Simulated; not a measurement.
# What a tighter setting buys: kpoints.mp_grid.grid, BaSrO2 (P4/mmm, 4 atoms in the cell)

```xyz
4
Lattice="3.8476 0.0000 0.0000 0.0000 3.8476 0.0000 0.0000 0.0000 5.4359" Properties=species:S:1:pos:R:3 pbc="T T T"
Ba     1.9238     1.9238     2.7180
Sr     0.0000     0.0000     0.0000
O      1.9238     1.9238     0.0000
O      0.0000     0.0000     2.7180
```

Computed with PBE0, default PAW files made with PBE (plane waves).

Base settings: basis.ecutwfc = 30.9 Ry; kpoints.mp_grid.grid = 5 5 3; hamiltonian.xc = pbe0; hamiltonian.pseudopotentials = {kind: paw} (the program's default PAW files); scf.occupations.method = fixed.

Misses are taken against the tightest run, 6 6 4, which need not be fully converged itself. The energy is the free energy per atom.

Core times come from one kind of shared machine and are given to one figure; runs under 30 s give none.

The starting cell comes from a database of computed structures (which also holds hypothetical and non-ambient phases and stackings), without a prior relaxation at this level. Its lattice was rescaled by a random factor within 2.5 % of one. In the base run, with a pressure of about -3 GPa the cell is away from its equilibrium volume at this level.

```csv
kpoints.mp_grid.grid,energy less reference (meV/atom),core time / reference (rough)
3 3 3,4.04,–
4 4 3,1.21,0.4
5 5 3,0.98,0.6
5 5 4,0.03,0.9
6 6 4,0.00,1
```

Coarsest setting among those run that, with all tighter ones, holds the energy within 2 meV/atom of the reference: 4 4 3, off by 1.2 meV/atom; it needs about 0.4 of the reference's time.

Coarsest setting among those run that, with all tighter ones, holds the energy within 0.5 meV/atom of the reference: 5 5 4, off by 0.03 meV/atom; its saving against the reference is no more than about a factor of 2 in time.

Keys are those of the program.
